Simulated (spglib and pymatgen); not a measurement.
Space group P6₃/mmc (No. 194); a = 3.6948 Å, b = 3.6948 Å, c = 14.1280 Å, α = 90.00°, β = 90.00°, γ = 120.00°

| atom | site | symmetry | x | y | z |
|---|---|---|---|---|---|
| Tb | 4f | 3m. | 0.6667 | 0.3333 | 0.0905 |
| C | 2a | -3m. | 0.0000 | 0.0000 | 0.0000 |
| Br | 2c | -6m2 | 0.3333 | 0.6667 | 0.2500 |

List all atoms of the conventional cell.

8 atoms, in fractional coordinates:

| atom | x | y | z |
|---|---|---|---|
| Tb | 0.3333 | 0.6667 | 0.5905 |
| Tb | 0.3333 | 0.6667 | 0.9095 |
| Tb | 0.6667 | 0.3333 | 0.0905 |
| Tb | 0.6667 | 0.3333 | 0.4095 |
| C | 0.0000 | 0.0000 | 0.0000 |
| C | 0.0000 | 0.0000 | 0.5000 |
| Br | 0.3333 | 0.6667 | 0.2500 |
| Br | 0.6667 | 0.3333 | 0.7500 |

Coordinates from mp-1025498 of the Materials Project (computed, not measured). (spglib and pymatgen; tolerance 0.01 Å.)
